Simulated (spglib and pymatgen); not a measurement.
Simulated powder pattern, Cu Kα, λ = 1.54184 Å (kinematic, ideal powder, no thermal factors, no anomalous dispersion; the 14 strongest lines at most, above 1 %, up to 2θ = 90°):

| 2θ (°) | I/Imax (%) |
|---|---|
| 31.11 | 26 |
| 31.15 | 100 |
| 32.09 | 89 |
| 34.52 | 24 |
| 35.24 | 19 |
| 38.00 | 49 |
| 40.37 | 30 |
| 42.40 | 25 |
| 42.84 | 18 |
| 49.90 | 13 |
| 52.27 | 14 |
| 56.64 | 21 |
| 64.42 | 12 |
| 70.77 | 17 |

Task: Pick the candidate that matches the pattern.
A. CeSnPt, P-62m (No. 189), a = b = 7.5136 Å, c = 4.1393 Å, α = β = 90.00°, γ = 120.00°
B. Ce3(AgSn)4, Immm (No. 71), a = 4.7358 Å, b = 7.4228 Å, c = 15.5901 Å, α = β = γ = 90.00°
C. Ce3SnN, Pm-3m (No. 221), a = b = c = 4.9733 Å, α = β = γ = 90.00°
D. DyAgSn, P6₃mc (No. 186), a = b = 4.6948 Å, c = 7.4114 Å, α = β = 90.00°, γ = 120.00°

Result: B, Ce3(AgSn)4, Immm (No. 71), a = 4.7358 Å, b = 7.4228 Å, c = 15.5901 Å, α = β = γ = 90.00°

Other candidates: CeSnPt, DFT-relaxed, Materials Project mp-22763; DyAgSn, DFT-relaxed, Materials Project mp-21198; Ce3SnN, DFT-relaxed, Materials Project mp-1206922.

Structure: Materials Project mp-542824, relaxed with DFT. Analysis: spglib and pymatgen, 0.01 Å.
